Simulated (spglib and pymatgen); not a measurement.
Space group P6/mmm (No. 191); a = b = 4.8412 Å, c = 3.9542 Å, α = β = 90.00°, γ = 120.00°

```tsv
atom	site	symmetry	x	y	z
Ce	1a	6/mmm	0.0000	0.0000	0.0000
Ni	3g	mmm	0.5000	0.5000	0.5000
Ni	2c	-6m2	0.3333	0.6667	0.0000
```

### Question
List the strongest reflections for Cu Kα radiation (λ = 1.54184 Å).

### Answer
Simulated powder pattern, Cu Kα, λ = 1.54184 Å (kinematic, ideal powder, no thermal factors, no anomalous dispersion; the 30 strongest lines at most, above 1 %, up to 2θ = 90°):

| 2θ (°) | d (Å) | I/Imax (%) | hkl |
|---|---|---|---|
| 22.49 | 3.954 | 4.4 | (0001) |
| 31.09 | 2.877 | 44 | (1 0 -1 1) |
| 37.14 | 2.421 | 30 | (1 1 -2 0) |
| 43.15 | 2.096 | 34 | (2 0 -2 0) |
| 43.85 | 2.065 | 100 | (1 1 -2 1) |
| 45.90 | 1.977 | 28 | (0002) |
| 49.19 | 1.852 | 9.5 | (2 0 -2 1) |
| 60.46 | 1.531 | 14 | (1 1 -2 2) |
| 63.22 | 1.471 | 11 | (2 1 -3 1) |
| 64.82 | 1.438 | 19 | (2 0 -2 2) |
| 66.96 | 1.398 | 5.0 | (3 0 -3 0) |
| 71.61 | 1.318 | 22 | (3 0 -3 1) |
| 75.63 | 1.257 | 3.4 | (1 0 -1 3) |
| 79.13 | 1.210 | 15 | (2 2 -4 0) |
| 83.51 | 1.158 | 14 | (1 1 -2 3) |
| 84.99 | 1.141 | 5.3 | (3 0 -3 2) |
| 87.40 | 1.116 | 1.3 | (2 0 -2 3) |
| 87.43 | 1.116 | 4.9 | (3 1 -4 1) |

Structure: Materials Project mp-1910, relaxed with DFT. Analysis: spglib and pymatgen, 0.01 Å.
